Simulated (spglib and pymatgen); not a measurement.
```
CELL_PARAMETERS angstrom
      0.00000     4.72635     4.72635
      4.72635     0.00000     4.72635
      4.72635     4.72635     0.00000
ATOMIC_POSITIONS crystal
  K  0.50000 0.50000 0.50000
  Cs 0.25000 0.25000 0.25000
  Cs 0.75000 0.75000 0.75000
  In 0.00000 0.00000 0.00000
  F  0.22398 0.77602 0.77602
  F  0.77602 0.22398 0.22398
  F  0.77602 0.22398 0.77602
  F  0.22398 0.77602 0.22398
  F  0.77602 0.77602 0.22398
  F  0.22398 0.22398 0.77602
```

Question: Compute the reciprocal basis b1, b2, b3 (a_i·b_j = 2π δ_ij).

Answer: rows in 1/Å:
```
-0.6647   0.6647   0.6647
 0.6647  -0.6647   0.6647
 0.6647   0.6647  -0.6647
```

Zone volume 1.175 Å⁻³.

Question: Reduce the Γ-centred 6×6×6 Monkhorst–Pack mesh by symmetry and time reversal: how many points are left?

Answer: 16 of 216.

The structure is the DFT-relaxed one (GGA, GGA+U or r2SCAN) of Materials Project entry mp-989639. Analysis: spglib and pymatgen, 0.01 Å.
